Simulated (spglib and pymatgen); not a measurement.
## NaLa6OsI12: one structure

This cell was written in a non-standard basis with a shifted origin.

```cif
data_I12La6NaOs
_chemical_formula_sum 'I12 La6 Na1 Os1'
_space_group_name_H-M_alt 'P 1'
_space_group_IT_number 1
_cell_length_a 10.18416
_cell_length_b 12.08457
_cell_length_c 10.18415
_cell_angle_alpha 119.926
_cell_angle_beta 107.217
_cell_angle_gamma 53.608
loop_
_space_group_symop_operation_xyz
  'x, y, z'
loop_
_atom_site_label
_atom_site_type_symbol
_atom_site_fract_x
_atom_site_fract_y
_atom_site_fract_z
_atom_site_occupancy
I1 I 0.68746 0.93849 0.78952 1
I2 I 0.30294 0.01953 0.02914 1
I3 I 0.07449 0.85920 0.56107 1
I4 I 0.45207 0.79465 0.33402 1
I5 I 0.84302 0.70650 0.09369 1
I6 I 0.76675 0.32727 0.94985 1
I7 I 0.14738 0.25152 0.72497 1
I8 I 0.60425 0.55432 0.63682 1
I9 I 0.22365 0.63075 0.86881 1
I10 I 0.53833 0.16337 0.48464 1
I11 I 0.91591 0.09882 0.25759 1
I12 I 0.38615 0.40370 0.18184 1
La1 La 0.79016 0.78862 0.44188 1
La2 La 0.71814 0.44646 0.30476 1
La3 La 0.27226 0.51156 0.51390 1
La4 La 0.20024 0.16940 0.37678 1
La5 La 0.06722 0.37444 0.09972 1
La6 La 0.92318 0.58358 0.71894 1
Na1 Na 0.99520 0.97901 0.90933 1
Os1 Os 0.99520 0.47901 0.40933 1
```

Task: Reduce this cell to its standard setting and name the space group.

Result: Trigonal, point group -3, Pearson symbol hR20; the primitive cell holds 20 atoms. Sites, in one of the equivalent choices of origin:

Space group R-3, hexagonal axes (No. 148); a = b = 16.396 Å, c = 11.268 Å, α = β = 90.00°, γ = 120.00°

```
atom  site  symmetry       x       y       z
----  ----  --------  ------  ------  ------
Na      3a       -3.  0.0000  0.0000  0.0000
La     18f         1  0.1164  0.1607  0.3511
Os      3b       -3.  0.0000  0.0000  0.5000
I      18f         1  0.1787  0.0497  0.1695
I      18f         1  0.0220  0.4349  0.1624
```

Structure: Materials Project mp-569905, relaxed with DFT. By spglib and pymatgen, symprec 0.01 Å.
